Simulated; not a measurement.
Band structure of CsGeI3 (P1, 5 atoms in the cell).

```
CELL_PARAMETERS angstrom
      4.35337    -4.22419     0.00000
      4.35337     4.22419     0.00000
     -0.32427     0.00000     6.11949
ATOMIC_POSITIONS crystal
  Cs 0.91097 0.90926 0.58999
  Ge 0.37135 0.37195 0.13359
  I  0.41248 0.41361 0.57870
  I  0.91929 0.40508 0.09373
  I  0.40991 0.92409 0.09200
```

Method of the run: PBEsol, PAW files made with PBE (plane waves).

Settings: basis.ecutwfc = 420 eV; kpoints.mp_grid.grid = 2 2 2; hamiltonian.xc = pbesol; hamiltonian.pseudopotentials = {kind: paw} (the program's default PAW files); scf.occupations.method = fixed; kpoints.band_path.npoints = 8.

The starting cell comes from a database of computed structures (which also holds hypothetical and non-ambient phases and stackings), without a prior relaxation at this level. Its atoms were displaced at random from the sites of space group no. 8. Spin-orbit coupling is off.

Q: Predict the gap along the standard path and the places of the band edges.

A: The gap along the path is 0.96 eV, direct at L to within 0.01 eV. Another conduction valley lies within 0.1 eV, so the order of the valleys is not sure.

Levels in eV from the top of the valence band on the path, bands 34 to 41:
```
point     34     35     36     37    38    39    40    41
-----  -----  -----  -----  -----  ----  ----  ----  ----
Γ      -1.53  -1.43  -1.43  -1.41  2.85  3.34  3.64  3.68
Y      -1.04  -1.02  -0.96  -0.05  0.98  1.37  1.50  3.68
F      -1.06  -1.04  -0.97  -0.09  1.01  1.41  1.58  3.70
L      -1.01  -0.99  -0.96   0.00  0.96  1.34  1.40  3.65
I      -1.02  -1.00  -0.98  -0.04  0.97  1.39  1.44  3.67
```

Keys are those of the program.
